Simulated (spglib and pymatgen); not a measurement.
This cell was written in a non-standard basis with a shifted origin.

```
CrTe2
1.0
   -1.93163    -3.34568     0.00000
    3.86326     0.00000     6.19955
    0.00000     0.00000     6.19955
Cr Te
1 2
Direct
  0.45805   0.53285   0.57816
  0.12472   0.86618   0.49271
  0.79138   0.19952   0.66362
```

Find the space group, the conventional cell and the occupied Wyckoff positions.

Trigonal, point group -3m, Pearson symbol hP3, CdI2 type structure; the primitive cell holds 3 atoms. Sites, in one of the equivalent choices of origin:

Space group P-3m1 (No. 164); a = b = 3.863 Å, c = 6.200 Å, α = β = 90.00°, γ = 120.00°

| atom | site | symmetry | x | y | z |
|---|---|---|---|---|---|
| Cr | 1b | -3m. | 0.0000 | 0.0000 | 0.5000 |
| Te | 2d | 3m. | 0.3333 | 0.6667 | 0.2521 |

Coordinates from mp-685055 of the Materials Project (computed, not measured). Worked out with spglib and pymatgen to 0.01 Å.
